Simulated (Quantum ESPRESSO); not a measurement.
Worked example: self-consistent single point of a (001) slab of TaN (cut from a parent of space group no. 225; 8 atoms in the cell) in Quantum ESPRESSO.

Method: PBE, SSSP 1.1.2 efficiency (PBE) pseudopotentials (plane waves; Quantum ESPRESSO).

The change in words: vacuum of 6 angstrom (first run: 14 Å). Reference geometry:
```
CELL_PARAMETERS angstrom
      3.14886     0.00000     0.00000
     -3.14886     3.14886     0.00000
      0.00000     0.00000    20.63390
ATOMIC_POSITIONS crystal
  N  0.00000 0.00000 0.44642
  N  0.00000 0.50000 0.33925
  N  0.00000 0.00000 0.66075
  N  0.00000 0.50000 0.55358
  Ta 0.00000 0.50000 0.44642
  Ta 0.00000 0.00000 0.33925
  Ta 0.00000 0.50000 0.66075
  Ta 0.00000 0.00000 0.55358
```

Reference input (self-consistent single point, DFT, PBE, plane waves, SSSP 1.1.2 efficiency (PBE) pseudopotentials): ecutwfc = 45 Ry; ecutrho = 360 Ry; occupations = smearing; smearing = marzari-vanderbilt; degauss = 0.0073499 Ry; potentials = {N: N.pbe-n-radius_5.UPF, Ta: Ta_pbe_v1.uspp.F.UPF}; K_POINTS = automatic 9 9 1 0 0 0; conv_thr = 1e-09 Ry; mixing_beta = 0.4. This run's input differs from it in these lines:

```diff
@@ -26,10 +26,10 @@
 ATOMIC_POSITIONS {crystal}
-N     0.0000000000    0.0000000000    0.4464160000
-N     0.0000000000    0.5000000000    0.3392480000
-N     0.0000000000    0.0000000000    0.6607520000
-N     0.0000000000    0.5000000000    0.5535840000
-Ta    0.0000000000    0.5000000000    0.4464160000
-Ta    0.0000000000    0.0000000000    0.3392480000
-Ta    0.0000000000    0.5000000000    0.6607520000
-Ta    0.0000000000    0.0000000000    0.5535840000
+N     0.0000000000    0.0000000000    0.4124860000
+N     0.0000000000    0.5000000000    0.2374570000
+N     0.0000000000    0.0000000000    0.7625430000
+N     0.0000000000    0.5000000000    0.5875140000
+Ta    0.0000000000    0.5000000000    0.4124860000
+Ta    0.0000000000    0.0000000000    0.2374570000
+Ta    0.0000000000    0.5000000000    0.7625430000
+Ta    0.0000000000    0.0000000000    0.5875140000
 K_POINTS {automatic}
@@ -39,3 +39,3 @@
   -3.1488640000     3.1488640000     0.0000000000
-   0.0000000000     0.0000000000    20.6339000000
+   0.0000000000     0.0000000000    12.6338810000
```

Log, with long lists cut:

```
     Self-consistent Calculation

     iteration #  1     ecut=    45.00 Ry     beta= 0.40

     negative rho (up, down):  3.863E-01 0.000E+00

     total energy              =    -647.50253392 Ry
     estimated scf accuracy    <       3.11919974 Ry

     iteration #  2     ecut=    45.00 Ry     beta= 0.40

     negative rho (up, down):  3.877E-01 0.000E+00

     total energy              =    -646.22744924 Ry
     estimated scf accuracy    <      23.88729481 Ry

     iteration #  3     ecut=    45.00 Ry     beta= 0.40

     negative rho (up, down):  3.908E-01 0.000E+00

     total energy              =    -648.26571702 Ry
     estimated scf accuracy    <       6.30865738 Ry

   [... 11 blocks of this kind left out ...]

     iteration # 15     ecut=    45.00 Ry     beta= 0.40

     negative rho (up, down):  3.999E-01 0.000E+00

     total energy              =    -648.64595454 Ry
     estimated scf accuracy    <       0.00000003 Ry

     iteration # 16     ecut=    45.00 Ry     beta= 0.40

     negative rho (up, down):  3.999E-01 0.000E+00
     End of self-consistent calculation

     the Fermi energy is    13.4903 ev

!    total energy              =    -648.64595454 Ry
     estimated scf accuracy    <          4.7E-10 Ry
     smearing contrib. (-TS)   =      -0.00002516 Ry
     internal energy E=F+TS    =    -648.64592938 Ry

     convergence has been achieved in  16 iterations

     negative rho (up, down):  3.999E-01 0.000E+00

     Forces acting on atoms (cartesian axes, Ry/au):

     atom    1 type  1   force =     0.00000000    0.00000000   -0.03967560
     atom    2 type  1   force =     0.00000000    0.00000000   -0.03985052
     atom    3 type  1   force =     0.00000000    0.00000000    0.03985052
     atom    4 type  1   force =     0.00000000    0.00000000    0.03967560
     atom    5 type  2   force =     0.00000000    0.00000000   -0.02708991
   [... lines left out ...]
     Total force =     0.140155     Total SCF correction =     0.000067
   [... lines left out ...]

     negative rho (up, down):  3.999E-01 0.000E+00
          total   stress  (Ry/bohr**3)                   (kbar)     P=     -126.62
  -0.00109807   0.00000000   0.00000000         -161.53        0.00        0.00
   0.00000000  -0.00109807   0.00000000            0.00     -161.53        0.00
   0.00000000   0.00000000  -0.00038602            0.00        0.00      -56.79

   JOB DONE.
```

The run converged in 16 iterations. Against the reference run the free energy drops by 17.5 meV/atom and the largest force goes from 2.230 to 1.979 eV/Å. The full log also holds: “c_bands:  2 eigenvalues not converged”.

The starting cell comes from a database of computed structures (which also holds hypothetical and non-ambient phases and stackings), without a prior relaxation at this level. The slab is cut from that crystal, and its faces are unrelaxed. Its lattice was rescaled in the plane by a random factor within 2.5 % of one. Spin-orbit coupling is off. Spin polarisation is off. Forces in this geometry exceed 1 eV/Å.

Cost on one core of a shared machine: roughly 3 min.
